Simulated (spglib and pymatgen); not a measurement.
**Y2S3: one structure**

```
CELL_PARAMETERS angstrom
     10.63199     0.00000     0.00000
      0.00000     3.86935     0.00000
      0.00000     0.00000    10.50629
ATOMIC_POSITIONS crystal
  Y  0.49036 0.25000 0.18718
  Y  0.50964 0.75000 0.81282
  Y  0.00964 0.75000 0.68718
  Y  0.99036 0.25000 0.31282
  Y  0.69184 0.75000 0.49541
  Y  0.30816 0.25000 0.50459
  Y  0.80816 0.25000 0.99541
  Y  0.19184 0.75000 0.00459
  S  0.54629 0.25000 0.62685
  S  0.45371 0.75000 0.37315
  S  0.95371 0.75000 0.12685
  S  0.04629 0.25000 0.87315
  S  0.61877 0.75000 0.05514
  S  0.38123 0.25000 0.94486
  S  0.88123 0.25000 0.55514
  S  0.11877 0.75000 0.44486
  S  0.72734 0.25000 0.30478
  S  0.27266 0.75000 0.69522
  S  0.77266 0.75000 0.80478
  S  0.22734 0.25000 0.19522
```

**Question.** Give the reciprocal lattice vectors (with 2π) and the volume of the Brillouin zone.

**Answer.** rows in 1/Å:
```
0.5910  0.0000  0.0000
0.0000  1.6238  0.0000
0.0000  0.0000  0.5980
```

Zone volume 0.5739 Å⁻³.

**Question.** How many irreducible k-points remain of a Γ-centred 3×9×3 mesh, with time reversal?

**Answer.** 20 of 81.

Structure: Materials Project mp-1188645, relaxed with DFT. Analysis: spglib and pymatgen, 0.01 Å.
